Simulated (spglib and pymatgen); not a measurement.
Ce3(TaN3)2 in I4/mmm

Space group I4/mmm (No. 139); a = b = 4.0278 Å, c = 19.8069 Å, α = β = γ = 90.00°

| atom | site | symmetry | x | y | z |
|---|---|---|---|---|---|
| Ce | 2a | 4/mmm | 0.0000 | 0.0000 | 0.0000 |
| Ce | 4e | 4mm | 0.0000 | 0.0000 | 0.1826 |
| Ta | 4e | 4mm | 0.0000 | 0.0000 | 0.4003 |
| N | 8g | 2mm. | 0.0000 | 0.5000 | 0.0826 |
| N | 4e | 4mm | 0.0000 | 0.0000 | 0.3013 |

Q: Generate every atomic position in the conventional cell.

A: 22 atoms, in fractional coordinates:

```csv
atom,x,y,z
Ce,0.0000,0.0000,0.0000
Ce,0.5000,0.5000,0.5000
Ce,0.0000,0.0000,0.1826
Ce,0.0000,0.0000,0.8174
Ce,0.5000,0.5000,0.3174
Ce,0.5000,0.5000,0.6826
Ta,0.0000,0.0000,0.4003
Ta,0.0000,0.0000,0.5997
Ta,0.5000,0.5000,0.0997
Ta,0.5000,0.5000,0.9003
N,0.0000,0.5000,0.0826
N,0.0000,0.5000,0.4174
N,0.0000,0.5000,0.5826
N,0.0000,0.5000,0.9174
N,0.5000,0.0000,0.0826
N,0.5000,0.0000,0.4174
N,0.5000,0.0000,0.5826
N,0.5000,0.0000,0.9174
N,0.0000,0.0000,0.3013
N,0.0000,0.0000,0.6987
N,0.5000,0.5000,0.1987
N,0.5000,0.5000,0.8013
```

Structure: Materials Project mp-867221, relaxed with DFT. Analysis: spglib and pymatgen, 0.01 Å.
